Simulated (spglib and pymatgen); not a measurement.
Film: TbB2Ir3, P6/mmm (No. 191), a = b = 5.4389 Å, c = 3.1515 Å, α = β = 90.00°, γ = 120.00°.

Substrate: Al2O3, R-3c, hexagonal axes (No. 167), a = b = 4.8050 Å, c = 13.1162 Å, α = β = 90.00°, γ = 120.00°; face (001).

### Question
Find a small coincidence cell for low-index faces of TbB2Ir3 on Al2O3 (001), and its misfit.

### Answer
One answer among several that fit: lattice matching after Zur and McGill, cells up to 250 Å², about 3 % in length and 1 % in angle, strain as put on the film; geometry alone, chemistry at the interface ignored.

| film face | film meshes | substrate meshes | area (Å²) | side 1 (Å) | side 2 (Å) | angle (°) | strain 1 (%) | strain 2 (%) |
|---|---|---|---|---|---|---|---|---|
| (001) | 3 | 4 | 80.0 | 9.61 | 9.61 | 60.0 | +2.0 | +2.0 |
| (100) | 7 | 6 | 120.0 | 8.32 | 14.42 | 90.0 | -0.0 | +0.0 |
| (110) | 8 | 12 | 239.9 | 9.61 | 24.97 | 90.0 | +2.0 | -1.0 |
| (101) | none | – | – | – | – | – | – | – |

Al2O3: Structure: Materials Project mp-1143, relaxed with DFT.

The structure is the DFT-relaxed one (GGA, GGA+U or r2SCAN) of Materials Project entry mp-1025075. Analysis: spglib and pymatgen, 0.01 Å.
